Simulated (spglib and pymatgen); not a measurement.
Space group P-62m (No. 189); a = b = 10.679 Å, c = 5.063 Å, α = β = 90.00°, γ = 120.00°

| atom | site | symmetry | x | y | z |
|---|---|---|---|---|---|
| Dy | 3g | m2m | 0.7931 | 0.7931 | 0.5000 |
| Dy | 6j | m.. | 0.1839 | 0.4556 | 0.0000 |
| Dy | 3g | m2m | 0.4358 | 0.4358 | 0.5000 |
| Os | 3f | m2m | 0.1603 | 0.1603 | 0.0000 |
| Os | 2d | -6.. | 0.3333 | 0.6667 | 0.5000 |
| C | 3f | m2m | 0.0000 | 0.6646 | 0.0000 |
| C | 3f | m2m | 0.0000 | 0.2090 | 0.0000 |
| C | 3f | m2m | 0.0000 | 0.5398 | 0.0000 |
| C | 6k | m.. | 0.1846 | 0.4687 | 0.5000 |

Primitive lattice vectors (Å):
```
10.6791   0.0000   0.0000
-5.3396   9.2484   0.0000
 0.0000   0.0000   5.0632
```

Problem. Compute the reciprocal basis b1, b2, b3 (a_i·b_j = 2π δ_ij).

Solution. rows in 1/Å:
```
0.5884  0.3397  0.0000
0.0000  0.6794  0.0000
0.0000  0.0000  1.2410
```

Zone volume 0.4960 Å⁻³.

Problem. Reduce the Γ-centred 6×6×10 Monkhorst–Pack mesh by symmetry and time reversal: how many points are left?

Solution. 42 of 360.

Problem. Give a standard band path and its points in this reciprocal basis.

Solution. Several could match; the one computed here: the path of Hinuma et al. (seekpath, lattice type hP2): Γ–M, M–K, K–Γ, Γ–A, A–L, L–H, H–A, L–M, H–K.

```
point      k1      k2      k3
-----  ------  ------  ------
Γ      0.0000  0.0000  0.0000
M      0.5000  0.0000  0.0000
K      0.3333  0.3333  0.0000
A      0.0000  0.0000  0.5000
L      0.5000  0.0000  0.5000
H      0.3333  0.3333  0.5000
```

The structure is the DFT-relaxed one (GGA, GGA+U or r2SCAN) of Materials Project entry mp-1213247. Worked out with spglib and pymatgen to 0.01 Å.
